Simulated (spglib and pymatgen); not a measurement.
```
CELL_PARAMETERS angstrom
     -2.05129     2.05129     8.67958
      2.05129    -2.05129     8.67958
      2.05129     2.05129    -8.67958
ATOMIC_POSITIONS crystal
  Sr 0.40524 0.40524 0.00000
  Sr 0.59476 0.59476 0.00000
  Co 0.00000 0.00000 0.00000
  Br 0.17256 0.17256 0.00000
  Br 0.82744 0.82744 0.00000
  O  0.00000 0.50000 0.50000
  O  0.50000 0.00000 0.50000
```

Task: Give it as an XYZ file.

Result: 
```xyz
7
Lattice="-2.0513 2.0513 8.6796 2.0513 -2.0513 8.6796 2.0513 2.0513 -8.6796" Properties=species:S:1:pos:R:3 pbc="T T T"
Sr     0.0000     0.0000     7.0346
Sr     0.0000     0.0000    10.3245
Co     0.0000     0.0000     0.0000
Br     0.0000     0.0000     2.9955
Br     0.0000     0.0000    14.3637
O      2.0513     0.0000     0.0000
O      0.0000     2.0513     0.0000
```

Structure: Materials Project mp-23114, relaxed with DFT. Analysis: spglib and pymatgen, 0.01 Å.
